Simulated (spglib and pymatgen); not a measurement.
## La5PPb3 in P6₃/mcm

Space group P6₃/mcm (No. 193); a = b = 9.6609 Å, c = 7.3213 Å, α = β = 90.00°, γ = 120.00°

```tsv
atom	site	symmetry	x	y	z
La	6g	m2m	0.2362	0.2362	0.7500
La	4d	3.2	0.3333	0.6667	0.0000
P	2b	-3.m	0.0000	0.0000	0.0000
Pb	6g	m2m	0.4019	0.4019	0.2500
```

Question: Describe the stacking of atomic layers parallel to (001) and the surface mesh of an ideal cut.

Answer: Surface mesh 9.661 Å × 9.661 Å, angle 120.0°, area 80.83 Å². The stacking repeats (up to a lateral shift) every 7.321 Å. Layers (atoms within 0.1 Å grouped), per mesh:

```tsv
layer	height (Å)	atoms	gap to next (Å)
1	0.00	La3 Pb3	1.83
2	1.83	La2 P	1.83
3	3.66	La3 Pb3	1.83
4	5.49	La2 P	1.83
```

Structure: Materials Project mp-1188357, relaxed with DFT. By spglib and pymatgen, symprec 0.01 Å.
